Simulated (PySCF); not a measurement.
Gas-phase reaction: 2 NaI → Na2 + I2

Computed with PySCF (xtb for GFN2) and rigid-rotor harmonic-oscillator thermochemistry at 1 bar. Table values come from the NASA 1993 polynomials. After a fit of one offset per element over all species, the range-separated, M06-2X, PBE0/def2-QZVP and CCSD(T)/def2-TZVPP enthalpies, where run, lie to one side of the table for Na2 (-22 kJ/mol), I2 (+16 kJ/mol): a fault of the table's entry, another state or a shared error of the levels is possible; this was not checked at source. † marks an energy on the PBE0/def2-TZVP geometry and frequencies; other levels use their own. CCSD(T) freezes the core. All species are closed-shell singlets. For Na the outer core is correlated in a valence basis, which is rough. I: scalar-relativistic def2 core potential, no spin-orbit coupling. CCSD(T) isn't extrapolated to the basis-set limit; its ΔH°(298 K) is 383.4 kJ in def2-SVP and 375.6 kJ in def2-TZVPP. The harmonic model lacks anharmonicity and excited electronic states, which grow with temperature; levels with a mode under 35 cm⁻¹ are left out. The table's entry may be an old estimate for NaI, Na2 (not checked at source).

log10 K (1 bar standard state):

```tsv
T (K)	table	CCSD(T)/def2-SVP†	GFN2-xTB	M06-2X/def2-TZVP†
500	-40.3	-40.5	-35.6	-41.7
800	-25.3	-25.4	-22.5	-26.2
1000	-20.3	-20.4	-18.2	-21.0
1600	-12.8	-12.9	-11.7	-13.3
2000	-10.3	-10.4	-9.5	-10.7
```
Ten kJ in ΔG° is worth 1.04 decades in K at 500 K and 0.26 at 2000 K.
